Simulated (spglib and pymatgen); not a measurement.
Film: AlCuCl4, P-42c (No. 112), a = b = 5.4351 Å, c = 9.9769 Å, α = β = γ = 90.00°.

Substrate: AlN, P6₃mc (No. 186), a = b = 3.1286 Å, c = 5.0170 Å, α = β = 90.00°, γ = 120.00°; face (100).

Task: Find a small coincidence cell for low-index faces of AlCuCl4 on AlN (100), and its misfit.

Result: One answer among several that fit: lattice matching after Zur and McGill, cells up to 250 Å², about 3 % in length and 1 % in angle, strain as put on the film; geometry alone, chemistry at the interface ignored.

```
film face  film meshes  substrate meshes  area (Å²)  side 1 (Å)  side 2 (Å)  angle (°)  strain 1 (%)  strain 2 (%)
---------  -----------  ----------------  ---------  ----------  ----------  ---------  ------------  ------------
(001)                8                15      235.4       15.05       15.64       90.0          -2.1          +1.8
(100)                4                14      219.7       10.03       21.90       90.0          +0.6          +0.7
(110)                2                10      157.0       10.03       15.64       90.0          +0.6          +1.8
(101)             none                 –          –           –           –          –             –             –
```

AlN: Structure: Materials Project mp-661, relaxed with DFT.

Coordinates from mp-28020 of the Materials Project (computed, not measured). (spglib and pymatgen; tolerance 0.01 Å.)
